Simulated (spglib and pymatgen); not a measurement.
Space group Pm-3 (No. 200); a = 4.6297 Å, b = 4.6297 Å, c = 4.6297 Å, α = 90.00°, β = 90.00°, γ = 90.00°

```json
[
 {"atom": "V", "site": "6f", "symmetry": "mm2..", "x": "0.0000", "y": "0.5000", "z": "0.2521"},
 {"atom": "Fe", "site": "1b", "symmetry": "m-3.", "x": "0.5000", "y": "0.5000", "z": "0.5000"},
 {"atom": "Ni", "site": "1a", "symmetry": "m-3.", "x": "0.0000", "y": "0.0000", "z": "0.0000"}
]
```

The cell is strained by -3 % along [100]; perpendicular directions and fractional coordinates are kept.

Task: Which space group has the crystal after this change?

Result: Orthorhombic, point group mmm (order 8, from 24), Pearson symbol oP8. Sites in one of the equivalent settings:

Space group Pmmm (No. 47); a = 4.491 Å, b = c = 4.630 Å, α = β = γ = 90.00°

```json
[
 {"atom": "V", "site": "2r", "symmetry": "mm2", "x": "0.0000", "y": "0.5000", "z": "0.2521"},
 {"atom": "V", "site": "2j", "symmetry": "2mm", "x": "0.2521", "y": "0.0000", "z": "0.5000"},
 {"atom": "V", "site": "2o", "symmetry": "m2m", "x": "0.5000", "y": "0.2521", "z": "0.0000"},
 {"atom": "Fe", "site": "1h", "symmetry": "mmm", "x": "0.5000", "y": "0.5000", "z": "0.5000"},
 {"atom": "Ni", "site": "1a", "symmetry": "mmm", "x": "0.0000", "y": "0.0000", "z": "0.0000"}
]
```

Coordinates from mp-1216443 of the Materials Project (computed, not measured). By spglib and pymatgen, symprec 0.01 Å.
